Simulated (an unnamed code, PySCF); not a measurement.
Gas-phase reaction (SMILES): C[Si](F)(F)F + F (HF) → F[Si](F)(F)F [tetrafluorosilane] + C (CH4); hydrogen fluoride cleaves one Si-C bond, a model of a ligand-exchange step.

Each molecule is optimised on its own at B3LYP-D3(BJ)/def2-TZVP (unnamed code). Cores are frozen in the correlated levels unless marked. No spin-orbit coupling. No relativistic terms. CBS(X,Y): correlation extrapolated as X^-3; Hartree-Fock from the larger set. [CCSD(T)-MP2]/basis is that difference in the basis named. Thermal terms are rigid-rotor harmonic-oscillator values from B3LYP-D3(BJ) frequencies (unnamed code or PySCF) at 298.15 K and 1 atm. 1 Eh = 627.5095 kcal/mol.

```tsv
species	E, RI-MP2/CBS(aug-cc-pV(T+d)Z,aug-cc-pV(Q+d)Z)+[CCSD(T)-MP2]/aug-cc-pV(T+d)Z (unnamed code) (Eh)	E, PBE-D3(BJ)/def2-TZVPD (unnamed code + dftd3) (Eh)	H - E (Eh)
C[Si](F)(F)F	-628.54566	-628.83889	0.05319
F (HF)	-100.39388	-100.39533	0.01259
F[Si](F)(F)F	-688.52919	-688.81417	0.01842
C (CH4)	-40.46129	-40.46420	0.04840
```

### Question
Work out ΔE and ΔH at 298.15 K at the first level, then ΔH at the second.

### Answer

1. ΔE = [(-688.52919) + (-40.46129)] - [(-628.54566) + (-100.39388)] = -0.05094 Eh = -32.0 kcal/mol at RI-MP2/CBS(aug-cc-pV(T+d)Z,aug-cc-pV(Q+d)Z)+[CCSD(T)-MP2]/aug-cc-pV(T+d)Z.
2. The terms H - E add up to 0.00104 Eh, so ΔH = (-0.05094 + (0.00104))×627.5095 = -31.3 kcal/mol.
3. At PBE-D3(BJ)/def2-TZVPD the same steps give ΔE = -27.7 and ΔH = -27.1 kcal/mol, a shift of +4.2 from the first level.
4. These values are not checked against measurement here, since the tables used lack a sound gas-phase enthalpy of formation for at least one species.
